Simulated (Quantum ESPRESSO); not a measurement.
```yaml
crystal:
  lattice:
    - [0.00000, 4.19872, 4.19872]
    - [4.19872, 0.00000, 4.19872]
    - [4.19872, 4.19872, 0.00000]
  atoms:
    - { symbol: K, position: [0.75000, 0.75000, 0.75000] }
    - { symbol: K, position: [0.25000, 0.25000, 0.25000] }
    - { symbol: Li, position: [0.50000, 0.50000, 0.50000] }
    - { symbol: In, position: [0.00000, 0.00000, 0.00000] }
    - { symbol: F, position: [0.74938, 0.25062, 0.25062] }
    - { symbol: F, position: [0.25062, 0.74938, 0.74938] }
    - { symbol: F, position: [0.25062, 0.74938, 0.25062] }
    - { symbol: F, position: [0.74938, 0.25062, 0.74938] }
    - { symbol: F, position: [0.25062, 0.25062, 0.74938] }
    - { symbol: F, position: [0.74938, 0.74938, 0.25062] }
```
Geometry: a computed entry of the Materials Project; it was not checked against measured cells. It is K2LiInF6 in Fm-3m; whether this form has been observed was not checked. Stability against distortions was not tested.

With PBE (a modified build of Quantum ESPRESSO; gradients by PAW reconstruction on its ground state; JTH PAW datasets, 22.5 Ha):

```tsv
quantity	PBE
Vzz F (a.u.)	0.873
```

Cores are frozen. Against all-electron runs on small test molecules, this scheme's |Vzz| missed by −6 to +4 % (−29 % in KF) on F.

Q: What does the LDA, on its own JTH datasets and the same geometry, give?

A: 
```tsv
quantity	LDA	LDA − PBE
Vzz F (a.u.)	0.886	+0.013
```

As single numbers, gradients under 0.02 a.u. lie near what cutoff and mesh leave (some 0.003 a.u. in our sweeps).
